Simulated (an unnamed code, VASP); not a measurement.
# Si2HCl (H-SiSi-Cl chair, 1 layer) in two plane-wave programs, part 2 of 2

Aim: how closely do two programs agree when they are given the same cell, functional and k mesh? Of the first pair: The structure shown is the start of the unnamed-code relaxation below; VASP solves that cell, so the two are compared at the walk's first step.

VASP 6.6.1 and the unnamed code.

So far: The starting structure; the unnamed code: relaxation, PBE.

## (3) VASP: single point, PBE, start cell, pair 1

Level of this step: PBE; plane waves and PAW (Cl, Si, H) (VASP).

The same cell, functional, mesh and smearing now go to VASP, with its own data sets.

Lines of VASP's logs that name or quote its potential files are left out.

INCAR

```
SYSTEM = Si2HCl
PREC = Accurate
ENCUT = 400
EDIFF = 1E-06
NELM = 120
ISMEAR = -1
SIGMA = 0.05
LREAL = .FALSE.
ALGO = Normal
GGA = PE
NBANDS = 14
LORBIT = 11
LWAVE = .FALSE.
LCHARG = .FALSE.
ISIF = 2
LDIPOL = .TRUE.
IDIPOL = 3
DIPOL = 0.5 0.5 0.51
LVHAR = .TRUE.
LASPH = .TRUE.
GGA_COMPAT = .FALSE.
EFERMI = MIDGAP
NELMDL = -8
```

POSCAR

```
Si2HCl
1.0
    3.6630000000      0.0000000000      0.0000000000
   -1.8315000000      3.1722510000      0.0000000000
    0.0000000000      0.0000000000     19.2900000000
Cl Si H
1 2 1
Direct
    0.6666666667      0.3333333333      0.3888024883
    0.6666666667      0.3333333333      0.4992223950
    0.3333333334      0.6666666666      0.5375842405
    0.3333333334      0.6666666666      0.6111975117
```

KPOINTS

```
Automatic mesh
0
Gamma
12 12 1
0 0 0
```

Potentials, in the order of the species: Cl, Si and H (PBE family, release 64).

Launch:

```bash
$ mpirun -np 1 vasp_std
```

Numbers of over 12 decimals in the logs are rounded to 6 here.

Output:

```text
[banner, memory and clock lines left out]
running    1 mpi-ranks, on    1 nodes
 distrk:  each k-point on    1 cores,    1 groups
 distr:  one band on    1 cores,    1 groups

 POSCAR found type information on POSCAR ClSiH
 POSCAR found :  3 types and       4 ions
 LDA part: xc-table for (Slater+PW92), standard interpolation
 POSCAR, INCAR and KPOINTS ok, starting setup
 FFT: planning ... GRIDC
 FFT: planning ... GRID_SOFT
 FFT: planning ... GRID
 WAVECAR not read
 entering main loop
       N       E                     dE             d eps       ncg     rms          rms(c)
DAV:   1     0.964023500736E+02    0.96402E+02   -0.44983E+03   532   0.662E+02
DAV:   2    -0.475312803796E+01   -0.10116E+03   -0.94389E+02   908   0.142E+02
DAV:   3    -0.173416545571E+02   -0.12589E+02   -0.12363E+02   706   0.567E+01
DAV:   4    -0.176375415343E+02   -0.29589E+00   -0.29552E+00   718   0.113E+01
DAV:   5    -0.176455242069E+02   -0.79827E-02   -0.79818E-02   712   0.194E+00
DAV:   6    -0.176459463357E+02   -0.42213E-03   -0.42212E-03   840   0.445E-01
DAV:   7    -0.176459554977E+02   -0.91620E-05   -0.91620E-05   760   0.442E-02
DAV:   8    -0.176459556045E+02   -0.10684E-06   -0.10683E-06   688   0.509E-03    0.884E+00
DAV:   9    -0.171546664455E+02    0.49129E+00   -0.26469E-01   676   0.339E+00    0.535E+00
DAV:  10    -0.169384226733E+02    0.21624E+00   -0.57970E-01   742   0.456E+00    0.777E-01
DAV:  11    -0.169312658157E+02    0.71569E-02   -0.49798E-02   748   0.174E+00    0.524E-01
DAV:  12    -0.169309555164E+02    0.31030E-03   -0.61293E-03   748   0.467E-01    0.286E-01
DAV:  13    -0.169299008617E+02    0.10547E-02   -0.14373E-03   724   0.281E-01    0.872E-02
DAV:  14    -0.169294075514E+02    0.49331E-03   -0.42342E-04   724   0.134E-01    0.605E-02
[...]
DAV:  19    -0.169302654191E+02   -0.32704E-04   -0.43551E-06   736   0.121E-02    0.759E-03
DAV:  20    -0.169303044458E+02   -0.39027E-04   -0.26871E-06   594   0.106E-02    0.316E-03
DAV:  21    -0.169303255955E+02   -0.21150E-04   -0.15010E-06   546   0.682E-03    0.203E-03
DAV:  22    -0.169303538160E+02   -0.28220E-04   -0.94056E-07   552   0.452E-03    0.102E-03
DAV:  23    -0.169303754225E+02   -0.21607E-04   -0.97455E-07   594   0.396E-03    0.677E-04
DAV:  24    -0.169303829139E+02   -0.74914E-05   -0.25094E-07   554   0.220E-03    0.536E-04
DAV:  25    -0.169303843250E+02   -0.14111E-05   -0.48177E-08   554   0.103E-03    0.367E-04
DAV:  26    -0.169303853046E+02   -0.97954E-06   -0.26196E-08   524   0.900E-04
   1 F= -.16930385E+02 E0= -.16930385E+02  d E =-.154589E-08
```

Parts of OUTCAR (step 3):

```text
ion  position               nearest neighbor table
   1  0.667  0.333  0.389-   2 2.13
   2  0.667  0.333  0.499-   1 2.13   3 2.24   3 2.24   3 2.24
   3  0.333  0.667  0.538-   4 1.42   2 2.24   2 2.24   2 2.24
   4  0.333  0.667  0.611-   3 1.42

  LATTYP: Found a hexagonal cell.
 ALAT       =     3.6630000000
 C/A-ratio  =     5.2661752662

 Subroutine GETGRP returns: Found  6 space group operations
 (whereof  6 operations were pure point group operations)

The static configuration has the point symmetry C_3v.

 Found     19 irreducible k-points:

   k-points           NKPTS =     19   k-points in BZ     NKDIM =     19   number of bands    NBANDS=     14

   dimension x,y,z NGX =    24 NGY =   24 NGZ =  126
   dimension x,y,z NGXF=    48 NGYF=   48 NGZF=  252

   ENCUT  =  400.0 eV  29.40 Ry    5.42 a.u.   5.97  5.97 31.46*2*pi/ulx,y,z

   NELECT =      16.0000    total number of electrons

 k-points in reciprocal lattice and weights: Automatic mesh
   0.00000000  0.00000000  0.00000000       0.007
   0.08333333 -0.00000000  0.00000000       0.042
   0.16666667 -0.00000000  0.00000000       0.042
   0.25000000 -0.00000000  0.00000000       0.042
   0.33333333 -0.00000000  0.00000000       0.042
   0.41666667 -0.00000000  0.00000000       0.042
   0.50000000 -0.00000000  0.00000000       0.021
   0.08333333  0.08333333  0.00000000       0.042
   0.16666667  0.08333333  0.00000000       0.083
[...]
0.33333333  0.25000000  0.00000000       0.083
   0.33333333  0.33333333  0.00000000       0.014

 dipolmoment           0.000000      0.000000     -0.100656 electrons x Angstroem

 average (electrostatic) potential at core
       1 -97.7537       2 -91.6053       3 -90.9546       4 -39.5483

 E-fermi :  -1.5784

 k-point     1 :       0.0000    0.0000    0.0000
  band No.  band energies     occupation
    ...
      4      -6.1817      2.00000
      5      -4.3788      2.00000
      6      -4.3788      2.00000
      7      -2.4528      2.00000
      8      -2.4528      2.00000
      9      -0.6035      0.00000
     10       1.3319      0.00000
     11       1.3506      0.00000
     12       1.3506      0.00000
     13       2.4793      0.00000
    ...

 k-point     2 :       0.0833   -0.0000    0.0000
  band No.  band energies     occupation
    ...
      4      -6.1800      2.00000
      5      -4.6154      2.00000
      6      -4.4327      2.00000
      7      -3.0113      2.00000
      8      -2.6093      2.00000
      9      -0.3380      0.00000
     10       1.1727      0.00000
     11       1.6125      0.00000
     12       1.6909      0.00000
     13       2.6776      0.00000
    ...

 k-point     3 :       0.1667   -0.0000    0.0000
  band No.  band energies     occupation
    ...
      4      -6.1936      2.00000
      5      -5.2860      2.00000
      6      -4.5803      2.00000
      7      -3.8998      2.00000
      8      -2.9415      2.00000
      9      -0.1397      0.00000
     10       0.9448      0.00000
     11       1.9886      0.00000
     12       2.5452      0.00000
     13       3.0867      0.00000
    ...

  Total        5.1737725      5.1737723      0.8979947     -0.0000000      0.0000000      0.0000000
  in kB       36.9812189     36.9812176      6.4187084     -0.0000000      0.0000000      0.0000000
  external PRESSURE =      26.7937150 kB  Pullay stress =       0.0000000 kB

  energy-cutoff  :      400.00
  volume of cell :      224.15
      direct lattice vectors                 reciprocal lattice vectors
     3.663000000  0.000000000  0.000000000     0.273000273  0.157616784  0.000000000
    -1.831500000  3.172251000  0.000000000     0.000000000  0.315233568  0.000000000
     0.000000000  0.000000000 19.290000000     0.000000000  0.000000000  0.051840332

 POSITION                                       TOTAL-FORCE (eV/Angst)
 -----------------------------------------------------------------------------------
      1.83150      1.05742      7.50000        -0.000000      0.000000      0.949243
      1.83150      1.05742      9.63000         0.000000      0.000000     -1.840149
      0.00000      2.11483     10.37000         0.000000     -0.000000     -0.753440
      0.00000      2.11483     11.79000        -0.000000      0.000000      1.644346
 -----------------------------------------------------------------------------------
    total drift:                               -0.000000      0.000000      0.000324

  FREE ENERGIE OF THE ION-ELECTRON SYSTEM (eV)
  ---------------------------------------------------
  free  energy   TOTEN  =       -16.9303853046 eV

  energy  without entropy=      -16.9303853030  energy(sigma->0) =      -16.93038530

 vacuum level on the upper side and lower side of the slab         1.989         3.556

 total charge
# of ion       s       p       d       tot
------------------------------------------
    1        1.606   3.499   0.000   5.106
    2        0.744   0.972   0.000   1.715
    3        0.757   1.089   0.000   1.847
    4        0.595   0.017   0.000   0.611
--------------------------------------------------
tot          3.702   5.577   0.000   9.279

[... 3 further parts left out ...]
```

## (4) Differences

Known differences besides the potentials themselves: the cutoff is 420 eV in the unnamed code and 400 eV in VASP. Total energies have different zeros and are not compared.

Forces (eV/Å; atoms numbered as in POSCAR):

```
atom       unnamed x, y, z          VASP x, y, z
 Cl1   0.000, 0.000, 0.916   0.000, 0.000, 0.949
 Si2  0.000, 0.000, -1.812  0.000, 0.000, -1.840
 Si3  0.000, 0.000, -0.753  0.000, 0.000, -0.753
  H4   0.000, 0.000, 1.649   0.000, 0.000, 1.644
```

The forces differ by 13 meV/Å r.m.s., which is 1.6 % of the r.m.s. force of 0.794 eV/Å (both taken over all components). Where the cell holds vacuum, a pressure given here is an average over it and none of the material.

## (5) the unnamed code: relaxation, PBE

This run makes the geometry at which the two programs are then compared.

The structure compared here is the end of the unnamed-code relaxation.

This is the run of step 2 again, met here at its other cell.

## (6) VASP: single point, PBE, cell relaxed in part, pair 2

The same cell, functional, mesh and smearing now go to VASP, with its own data sets.

Edit INCAR of step 3 so:

```diff
@@ -2,3 +2,3 @@
 PREC = Accurate
-ENCUT = 400
+ENCUT = 500
 EDIFF = 1E-06
```

POSCAR

```
Si2HCl
1.0
    3.9119385238      0.0000000000      0.0000000000
   -1.9559692619      3.3878381396      0.0000000000
    0.0000000000      0.0000000000     19.2900000000
Cl Si H
1 2 1
Direct
    0.6666666667      0.3333333333      0.3902594930
    0.6666666667      0.3333333333      0.4978491594
    0.3333333334      0.6666666666      0.5353278254
    0.3333333334      0.6666666666      0.6133701577
```

KPOINTS is that of step 3.

Launch:

```bash
$ mpirun -np 1 vasp_std
```

Output:

```text
[... set-up lines as in an earlier step ...]
 entering main loop
       N       E                     dE             d eps       ncg     rms          rms(c)
DAV:   1     0.966188708887E+02    0.96619E+02   -0.48023E+03   532   0.768E+02
DAV:   2    -0.380156582042E+01   -0.10042E+03   -0.93101E+02   916   0.143E+02
DAV:   3    -0.175406160365E+02   -0.13739E+02   -0.13563E+02   736   0.601E+01
DAV:   4    -0.178842564978E+02   -0.34364E+00   -0.34314E+00   676   0.123E+01
[...]
DAV:  25    -0.173484207622E+02   -0.36885E-05   -0.13879E-07   506   0.160E-03    0.226E-04
DAV:  26    -0.173484220569E+02   -0.12947E-05   -0.32240E-08   542   0.856E-04    0.358E-04
DAV:  27    -0.173484227723E+02   -0.71545E-06   -0.18354E-08   518   0.605E-04
   1 F= -.17348423E+02 E0= -.17348423E+02  d E =-.790655E-09
```

OUTCAR, selected parts (step 6):

```text
  Total       -0.0067947     -0.0067947     -0.1327806      0.0000000     -0.0000000     -0.0000000
  in kB       -0.0425830     -0.0425830     -0.8321437      0.0000000     -0.0000000     -0.0000000
  external PRESSURE =      -0.3057699 kB  Pullay stress =       0.0000000 kB

 POSITION                                       TOTAL-FORCE (eV/Angst)
 -----------------------------------------------------------------------------------
      1.95597      1.12928      7.52811         0.000000     -0.000000      0.037432
      1.95597      1.12928      9.60351        -0.000000      0.000000     -0.037015
      0.00000      2.25856     10.32647         0.000000      0.000000      0.013914
      0.00000      2.25856     11.83191        -0.000000      0.000000     -0.014330
 -----------------------------------------------------------------------------------
    total drift:                               -0.000000      0.000000     -0.000097

  FREE ENERGIE OF THE ION-ELECTRON SYSTEM (eV)
  ---------------------------------------------------
  free  energy   TOTEN  =       -17.3484227723 eV

  energy  without entropy=      -17.3484227715  energy(sigma->0) =      -17.34842277

[... 1 part as in an earlier step ...]

[... 2 further parts left out ...]
[key lines of the parts left out:]
E-fermi :  -2.1034
```

## (7) Side by side

What differs besides the data sets and the points named for the pairs above, as far as they apply: the cutoff is 420 eV in the unnamed code and 500 eV in VASP; the unnamed code's pressure holds a Pulay correction, VASP's none. Total energies have different zeros and are not compared.

The two programs side by side:

```
              quantity  unnamed  VASP  difference
        pressure (GPa)    0.02  -0.03       +0.05
gap on the k mesh (eV)   1.828  1.831      -0.003
```

The largest component of a force difference here is 46 meV/Å. A gap on the mesh is an upper bound, since the band edges may lie between its points. Where the cell holds vacuum, a pressure given here is an average over it and none of the material.

## (8) What came out

| Property | Result |
| --- | --- |
| r.m.s. force difference (single point, PBE, start cell, pair 1) | 1.6 % of the r.m.s. force |
| r.m.s. force difference (single point, PBE, cell relaxed in part, pair 2) | 19 meV/Å |

What this shows: The r.m.s. force difference is 19 meV/Å (single point, PBE, cell relaxed in part, pair 2), beyond the 12 meV/Å picked in this series as the mark of a large difference. What causes the difference of the single point, PBE, cell relaxed in part, pair 2 pair stays open here. Such differences can come from data sets, numerical settings and the points named under the comparisons, not from the functional's error against experiment.

[Lines on the potential files, build, host, timing and source positions are cut from VASP's logs without a mark.]

[Logs are printed without paths, hosts, clocks, repeated set-up lines and the standing remarks that a program may print on its own settings, such as how far it seeks lower states.]

[Hosts, paths, dates, database ids (printed as entryN), source tags and the programs' standing remarks are cut or masked in the printed files.]

[VASP runs that did not converge can be left out without a line of their own.]
